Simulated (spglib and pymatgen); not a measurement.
```cif
data_H24Cs8Si4Tl4
_chemical_formula_sum 'Cs8 Tl4 Si4 H24'
_space_group_name_H-M_alt 'Fm-3m'
_space_group_IT_number 225
_space_group_name_Hall '-F 4 2 3'
_cell_length_a 8.97885
_cell_length_b 8.97885
_cell_length_c 8.97885
_cell_angle_alpha 90.000
_cell_angle_beta 90.000
_cell_angle_gamma 90.000
loop_
_atom_site_label
_atom_site_type_symbol
_atom_site_symmetry_multiplicity
_atom_site_Wyckoff_symbol
_atom_site_fract_x
_atom_site_fract_y
_atom_site_fract_z
_atom_site_occupancy
Cs1 Cs 8 c 0.25000 0.25000 0.25000 1
Tl1 Tl 4 a 0.00000 0.00000 0.00000 1
Si1 Si 4 b 0.50000 0.50000 0.50000 1
H1 H 24 e 0.00000 0.00000 0.31519 1
```

Task: List the strongest reflections for Fe Kα radiation (λ = 1.93735 Å).

Result: Simulated powder pattern, Fe Kα, λ = 1.93735 Å (kinematic, ideal powder, no thermal factors, no anomalous dispersion; the 30 strongest lines at most, above 1 %, up to 2θ = 90°):

```
2θ (°)  I/Imax (%)          hkl
------  ----------  -----------
21.54           25        (111)
35.53          100        (220)
41.93           16        (311)
51.13           19        (400)
56.10          7.7        (331)
63.81           39        (422)
68.19          5.7  (511)+(333)
75.22           13        (440)
79.32          5.9        (531)
86.05           19        (620)
```

The structure is the DFT-relaxed one (GGA, GGA+U or r2SCAN) of Materials Project entry mp-989560. Worked out with spglib and pymatgen to 0.01 Å.
